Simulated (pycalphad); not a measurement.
CALPHAD calculation (pycalphad, COST 507 light-alloy database (1999)), 1 atm. The database dates from 1999; later assessments differ in places, in temperatures and in the compounds included. Phase fractions are per mole of atoms.

Problem. Compare equilibrium and Scheil-Gulliver solidification of Zn-37.9Al (at.%).

Solution. Both start at the liquidus, 484 °C. In full equilibrium the last liquid goes at 398 °C (range 86 K), and at 377 °C the alloy holds fcc. With no diffusion in the solid (Scheil-Gulliver, steps of 2 K) the liquid lasts to an invariant point at 381 °C (range 103 K), where the last 0.42 of it freezes; the solid then holds fcc 0.70, hcp (Zn) 0.30.

| last step ahead of the change, T (°C) | liquid left there | liquid composition there (at.%) | solids forming below it |
|---|---|---|---|
| 484 | 1.00 | 37.9 Al | fcc |
| 381 | 0.42 | 11.7 Al | fcc + hcp (Zn) |
Solids once formed stay as they are in this model, so peritectic reactions do not proceed; the changes are located to one step.
